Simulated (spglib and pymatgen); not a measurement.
Space group Cm (No. 8); a = 7.3202 Å, b = 4.2524 Å, c = 67.0751 Å, α = γ = 90.00°, β = 91.98°

```tsv
atom	site	symmetry	x	y	z
Cu	2a	m	0.3335	0.0000	0.0678
Cu	2a	m	0.2222	0.5000	0.1708
Cu	2a	m	0.0683	0.0000	0.2761
Cu	2a	m	0.2510	0.5000	0.3299
Cu	2a	m	0.4349	0.0000	0.3827
Cu	2a	m	0.1194	0.0000	0.4354
Cu	2a	m	0.3035	0.5000	0.4880
Cu	2a	m	0.4874	0.0000	0.5406
Cu	2a	m	0.1718	0.0000	0.5933
Cu	2a	m	0.3558	0.5000	0.6459
Cu	2a	m	0.0401	0.5000	0.6985
Cu	2a	m	0.2244	0.0000	0.7512
Cu	2a	m	0.4086	0.5000	0.8038
Cu	2a	m	0.0928	0.5000	0.8565
Cu	2a	m	0.2769	0.0000	0.9094
Cu	2a	m	0.4601	0.5000	0.9635
I	2a	m	0.4935	0.5000	0.0001
I	2a	m	0.1669	0.5000	0.0529
I	2a	m	0.3606	0.0000	0.1047
I	2a	m	0.0566	0.0000	0.1556
I	2a	m	0.4019	0.0000	0.2640
I	2a	m	0.2325	0.5000	0.2077
I	2a	m	0.2677	0.5000	0.3694
I	2a	m	0.0836	0.0000	0.3168
I	2a	m	0.1363	0.0000	0.4744
I	2a	m	0.4521	0.0000	0.4219
I	2a	m	0.3202	0.5000	0.5270
I	2a	m	0.0047	0.5000	0.5796
I	2a	m	0.3730	0.5000	0.6849
I	2a	m	0.1888	0.0000	0.6322
I	2a	m	0.0574	0.5000	0.7375
I	2a	m	0.2416	0.0000	0.7901
I	2a	m	0.1102	0.5000	0.8951
I	2a	m	0.2949	0.0000	0.9476
I	2a	m	0.4258	0.5000	0.8426
```

Question: Do the factor-group analysis of the Γ-point phonons.

Answer: Point group m, 35 atoms in the primitive cell, 105 modes. Γ = 70A' + 35A''. Acoustic: 2A' + A''. IR active: 68A' + 34A''. Raman active: 68A' + 34A''. Silent: none. (Labels as in phonopy's character tables, standard setting.)

Question: Can this crystal be polar, piezoelectric or chiral, and how many independent tensor components has it?

Answer: Point group: m
Centre of inversion: no
Chiral (Sohncke) group: no
Spontaneous polarisation: allowed, components x, z
Dielectric tensor: 4 independent; non-zero ε11, ε22, ε33, ε13
Piezoelectric tensor: 10 independent; non-zero d11, d12, d13, d15, d24, d26, d31, d32, d33, d35
Elastic tensor: 13 independent; non-zero C11, C12, C13, C15, C22, C23, C25, C33, C35, C44, C46, C55, C66

(Cartesian frame: b along y, a along x; Voigt indices.)

Structure: Materials Project mp-685158, relaxed with DFT. By spglib and pymatgen, symprec 0.01 Å.
